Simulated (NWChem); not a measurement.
Two isomers of C$_{4}$H$_{5}$FO, each optimised at PBE0/def2-SVP with NWChem. Flexible species stand in one conformer each, which need not be the lowest. 

A: C=C[C@H](F)C=O
B: FC1O[C@@H](C)C=1

Which is lower in energy, by how much, and how do their other properties compare?

A is lower by 7.2 kcal/mol in electronic energy; with zero-point energies, B − A = 8.6 kcal/mol.
```json
[
 {"": "highest occupied level (eV)", "A": "-7.48", "B": "-6.62"},
 {"": "orbital gap (eV)", "A": "6.34", "B": "7.75"},
 {"": "dipole (D)", "A": "1.20", "B": "2.08"},
 {"": "highest harmonic frequency (cm⁻¹)", "A": "3284", "B": "3340"},
 {"": "zero-point energy (kcal/mol)", "A": "51.4", "B": "52.8"}
]
```
